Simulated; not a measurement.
We look at the strain energy of GaP, cell A over cell B. The value is E(A) − E(B), in meV per atom.

A: GaP (wurtzite, P6₃mc), 4 atoms in the cell, strained: lattice held at the given values; this is a cell whose start was taken from, or built on, an entry of a structure database, and that this text hasn't matched to a measured one, k-point mesh 9×9×5 on the run's own vectors.
```yaml
crystal:
  lattice:
    - [3.68805, 0.00000, 0.00000]
    - [-1.84403, 3.19395, 0.00000]
    - [0.00000, 0.00000, 6.45959]
  atoms:
    - { symbol: Ga, position: [0.66667, 0.33333, 0.50481] }
    - { symbol: Ga, position: [0.33333, 0.66667, 0.00481] }
    - { symbol: P, position: [0.66667, 0.33333, 0.86919] }
    - { symbol: P, position: [0.33333, 0.66667, 0.36919] }
```

B: GaP (wurtzite, P6₃mc), 4 atoms in the cell, strained: lattice held at the given values; this is a cell whose start was taken from, or built on, an entry of a structure database, and that this text hasn't matched to a measured one, k-point mesh 9×9×5 on the run's own vectors.
```yaml
crystal:
  lattice:
    - [3.84172, 0.00000, 0.00000]
    - [-1.92086, 3.32703, 0.00000]
    - [0.00000, 0.00000, 6.33293]
  atoms:
    - { symbol: Ga, position: [0.66667, 0.33333, 0.50005] }
    - { symbol: Ga, position: [0.33333, 0.66667, 0.00005] }
    - { symbol: P, position: [0.66667, 0.33333, 0.87395] }
    - { symbol: P, position: [0.33333, 0.66667, 0.37395] }
```

Plane-wave PAW calculations with the program, its PAW set soft_1, cutoff 420 eV, 500 eV for r2SCAN. The structures are at rest with PBE, within the held lattices; other levels are single points on them. HSE06 runs on coarser k-point meshes, mended by the PBE difference between the two meshes. Neutral cells; Fermi-Dirac smearing of at most 0.05 eV in the solids, energies taken to zero width. The lattices are those relaxed with PBE or held as stated, so at other levels the solids can be strained, which adds to the spread. A dispersion term (D3(BJ), or D4 for r2SCAN) was computed beside these levels and is taken off wherever the name lacks it. Space groups of crystals are read within 0.01 Å. Nuclei at rest; no vibrational terms.

### Question
Estimate the value that PBE returns for this input.

### Answer
64 meV/atom for A less B, so GaP (wurtzite, P6₃mc) (B) lies lower.

### Question
What do the other levels give, and how wide is the spread?

### Answer
```
Level   value (meV/atom)  less PBE
------  ----------------  --------
r2SCAN                47       -17
HSE06                 53       -11
```

The levels shown span 17 meV/atom, from r2SCAN (47) to PBE (64).
